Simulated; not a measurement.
The crystal is GeH (chair monolayer).

The cell holds 4 atoms: 2 Ge and 2 H. Cell: a = 4.043 Å, b = 4.043 Å, c = 30.900 Å, α = 90.0°, β = 90.0°, γ = 120.0°. Vacuum lies along c.

```xyz
4
Lattice="4.0432 0.0000 0.0000 -2.0216 3.5015 0.0000 0.0000 0.0000 30.9000" Properties=species:S:1:pos:R:3
Ge    0.0000    2.3343   15.8207
Ge    2.0216    1.1672   15.0793
H     0.0000    2.3343   17.3703
H     2.0216    1.1672   13.5297
```

The structure was relaxed with PBE-D3(BJ). The runs that relaxed it are not among those shown.

Gaps computed with an electronic-structure code without a self-energy: PBE 1.10 eV and PBE+SOC 1.01 eV.

Question: What gap should G0W0 on PBE give (3×3×1 mesh, 645 empty bands, screening to 75 eV, PAW set soft_1 files)?

About 1.80 eV: on its mesh the run moves the gap from 1.08 eV by +0.72 eV. Spin-orbit coupling is not in that value; its −0.09 eV at the PBE level would bring it to about 1.71 eV. Bands and cutoff are finite, so the gap is not at the basis limit. The miss can reach some tenths of an eV and take either sign; the mesh is an error of its own. The mesh in the plane is coarse for a sheet; gap and any exciton binding can still move on denser ones. The many-body steps are scalar-relativistic: spin-orbit coupling is not in them.

Measured cost of this study's runs, whether or not they are used above (GeH, 4 atoms, cutoff 420 eV), all on 8 threads of Arm Neoverse V1, shared host:

| run | level | k-mesh | empty bands | screening cutoff | frequencies | wall time |
| --- | --- | --- | --- | --- | --- | --- |
| SCF and bands | PBE | 6×6×1 | – | – | – | 1.9 s |
| G0W0 | PBE | 3×3×1 | 645 | 75 eV | contour deformation | 41 s |
| SCF and bands | PBE, spin-orbit | 6×6×1 | – | – | – | 6.7 s |

[Paths, hosts, dates, memory and timing lines, banners, echoed tables and standing remarks are left out of the program output.]

[Logs are printed without paths, hosts, clocks, repeated set-up lines and the standing remarks that a program may print on its own settings, such as how far it seeks lower states.]

[Runs of the session that timed out or met a known fault of the program may be left out.]

[Cells called generated may have been cut or substituted from an entry of the Crystallography Open Database or the Materials Project.]

[Hosts, paths, dates, database ids (printed as entryN), source tags and the programs' standing remarks are cut or masked in the printed files.]
